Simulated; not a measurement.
Zn3As2 in P-3m1

Space group P-3m1 (No. 164); a = 4.0318 Å, b = 4.0318 Å, c = 6.7354 Å, α = 90.00°, β = 90.00°, γ = 120.00°

| atom | site | symmetry | x | y | z |
|---|---|---|---|---|---|
| As | 2d | 3m. | 0.3333 | 0.6667 | 0.2268 |
| Zn | 1a | -3m. | 0.0000 | 0.0000 | 0.0000 |
| Zn | 2d | 3m. | 0.6667 | 0.3333 | 0.3827 |

**Question.** Describe the stacking of atomic layers parallel to (001) and the surface mesh of an ideal cut.

**Answer.** Surface mesh 4.032 Å × 4.032 Å, angle 120.0°, area 14.08 Å². The stacking repeats (up to a lateral shift) every 6.735 Å. Layers (atoms within 0.1 Å grouped), per mesh:

```json
[
 {"layer": "1", "height (Å)": "0.00", "atoms": "Zn", "gap to next (Å)": "1.05"},
 {"layer": "2", "height (Å)": "1.05", "atoms": "As", "gap to next (Å)": "1.53"},
 {"layer": "3", "height (Å)": "2.58", "atoms": "Zn", "gap to next (Å)": "1.53"},
 {"layer": "4", "height (Å)": "4.11", "atoms": "As", "gap to next (Å)": "1.05"},
 {"layer": "5", "height (Å)": "5.16", "atoms": "Zn", "gap to next (Å)": "1.58"}
]
```

Relaxed structure: PBE, not spin-polarised, no dispersion term. These elements were put into this structure type; it need not be a real phase. Worked out with spglib and pymatgen to 0.01 Å.
